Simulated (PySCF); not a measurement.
Gas-phase reaction: 2 PH₂ ⇌ PH + PH₃

Energies from PySCF (xtb for GFN2), thermal terms from the rigid-rotor harmonic-oscillator model, ideal gas at 1 bar. † marks an energy on the PBE0/def2-TZVP geometry and frequencies; other levels use their own. CCSD(T) freezes the core. Open shells (unrestricted): PH₂ (multiplicity 2), PH (multiplicity 3); the rest are closed-shell singlets. GFN2 has no spin-polarisation term. PH₂: computed as isolated molecules; such fragments, hydroxides, amides, oligomers or adducts are transient or little studied in the gas. CCSD(T) isn't extrapolated to the basis-set limit; its ΔH°(298 K) is -29.7 kJ in def2-SVP and -25.7 kJ in def2-TZVPP. The harmonic model lacks anharmonicity and excited electronic states, which grow with temperature; levels with a mode under 35 cm⁻¹ are left out.

ΔH° and ΔS° at 298 K: CCSD(T)/def2-SVP† -30 kJ, -19 J/K; GFN2-xTB -1 kJ, -19 J/K; HF/def2-TZVP† -24 kJ, -19 J/K.

Problem. With the heat capacities included, give log10 K (1 bar) at 500, 1000, 1400, 1600, 2500 K from CCSD(T)/def2-SVP†, GFN2-xTB, HF/def2-TZVP†.

Solution. 
```tsv
T (K)	CCSD(T)/def2-SVP†	GFN2-xTB	HF/def2-TZVP†
500	2.1	-0.9	1.5
1000	0.5	-1.0	0.3
1400	0.1	-1.0	-0.1
1600	0.0	-1.0	-0.2
2500	-0.3	-0.9	-0.4
```
